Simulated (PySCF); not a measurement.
SMILES [OH][Al]([OH])[S][SiH](F)F, PBE0/def2-SVP optimised geometry.

```
10

Si    -0.73    -0.38     0.00
F     -1.18    -1.02    -1.41
F     -1.28     1.14     0.00
S      1.39    -0.38     0.00
Al     1.58     0.83     1.81
O      0.19     0.77     2.77
O      2.96     1.72     2.22
H     -1.39    -1.14     1.07
H     -0.05     1.31     3.52
H      3.75     1.86     1.70
```

Density from PBE0/def2-TZVP (PySCF) at that geometry.

Minimum of the electron density along straight lines between bonded atoms, close to the bond critical point (lines longer than 1.1 times the sum of covalent radii, or with two minima, are not listed):

```json
[
 {"bond": "Si1–F2", "length / Å": "1.612", "ρ at the minimum / e bohr⁻³": "0.136", "∇²ρ there / e bohr⁻⁵": "0.94", "position (fraction from the first atom)": "0.42"},
 {"bond": "Si1–F3", "length / Å": "1.615", "ρ at the minimum / e bohr⁻³": "0.134", "∇²ρ there / e bohr⁻⁵": "0.92", "position (fraction from the first atom)": "0.42"},
 {"bond": "Si1–S4", "length / Å": "2.118", "ρ at the minimum / e bohr⁻³": "0.104", "∇²ρ there / e bohr⁻⁵": "…", "position (fraction from the first atom)": "0.36"},
 {"bond": "S4–Al5", "length / Å": "2.184", "ρ at the minimum / e bohr⁻³": "0.072", "∇²ρ there / e bohr⁻⁵": "…", "position (fraction from the first atom)": "0.63"},
 {"bond": "Al5–O6", "length / Å": "1.689", "ρ at the minimum / e bohr⁻³": "0.111", "∇²ρ there / e bohr⁻⁵": "0.82", "position (fraction from the first atom)": "0.43"},
 {"bond": "Al5–O7", "length / Å": "1.688", "ρ at the minimum / e bohr⁻³": "0.112", "∇²ρ there / e bohr⁻⁵": "0.82", "position (fraction from the first atom)": "0.43"},
 {"bond": "Si1–H8", "length / Å": "1.472", "ρ at the minimum / e bohr⁻³": "0.131", "∇²ρ there / e bohr⁻⁵": "…", "position (fraction from the first atom)": "0.49"},
 {"bond": "O6–H9", "length / Å": "0.958", "ρ at the minimum / e bohr⁻³": "0.357", "∇²ρ there / e bohr⁻⁵": "-2.46", "position (fraction from the first atom)": "0.81"},
 {"bond": "O7–H10", "length / Å": "0.958", "ρ at the minimum / e bohr⁻³": "0.357", "∇²ρ there / e bohr⁻⁵": "-2.45", "position (fraction from the first atom)": "0.81"}
]
```

Q: Complete the blanks.

A: 
- Si1–S4, ∇²ρ there / e bohr⁻⁵: 0.09
- S4–Al5, ∇²ρ there / e bohr⁻⁵: 0.21
- Si1–H8, ∇²ρ there / e bohr⁻⁵: 0.12
